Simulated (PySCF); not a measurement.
C3H11ClSi2, SMILES C[Si@](CC)([SiH3])Cl. Atoms are numbered in the order given.

```xyz
17

C     -2.0743    -1.1407     1.5239
C     -0.5636    -0.8926     1.4812
Si    -0.0022     0.2452     0.0887
C     -0.8567     1.9122     0.1636
Si     2.3341     0.4476     0.0104
Cl    -0.5584    -0.6654    -1.7253
H     -2.6354    -0.2081     1.6972
H     -2.3454    -1.8407     2.3304
H     -2.4313    -1.5701     0.5744
H     -0.2109    -0.4483     2.4317
H     -0.0175    -1.8474     1.3752
H     -0.5411     2.5578    -0.6706
H     -0.6182     2.4285     1.1085
H     -1.9504     1.7909     0.1025
H      2.9649    -0.9013    -0.1250
H      2.7423     1.2903    -1.1554
H      2.8561     1.0886     1.2603
```
Charge 0, spin multiplicity 1.

The structure is a stationary point at r2SCAN-D4/def2-SVP. The structure was generated by enumeration; whether it is a known compound was not checked. Other conformers were not sampled.

Two levels are set side by side: PBE/pcSseg-1 (PySCF) and KT2/pcSseg-1 (PySCF). GIAO shifts against HCl (³⁵Cl), TMS (²⁹Si), TMS (¹H), TMS (¹³C) at the same level; non-relativistic, no solvent, atoms listed together averaged. Without spin–orbit terms, shifts of atoms bonded to Cl or Br come out too high at both levels. Differences are taken from unrounded values.

```
quantity                 PBE
--------------------  ------
δ(¹³C) of C1 (ppm)       9.8
δ(¹³C) of C2 (ppm)      19.2
δ(²⁹Si) of Si3 (ppm)    40.0
δ(¹³C) of C4 (ppm)       4.1
δ(²⁹Si) of Si5 (ppm)  -108.7
δ(³⁵Cl) of Cl6 (ppm)     1.2
```

**Question.** These are the PBE values. What does KT2 give? (An estimate is asked for; the answer gives what the named calculation found.)

**Answer.** 
| quantity | KT2 | PBE minus KT2 |
|---|---|---|
| δ(¹³C) of C1 (ppm) | 10.1 | -0.3 |
| δ(¹³C) of C2 (ppm) | 19.4 | -0.2 |
| δ(²⁹Si) of Si3 (ppm) | 38.3 | 1.8 |
| δ(¹³C) of C4 (ppm) | 4.3 | -0.2 |
| δ(²⁹Si) of Si5 (ppm) | -106.6 | -2.1 |
| δ(³⁵Cl) of Cl6 (ppm) | 4.1 | -2.9 |

Rough cost on one machine, each run with all the roots and properties that it gave: KT2 against PBE within a factor of 2.
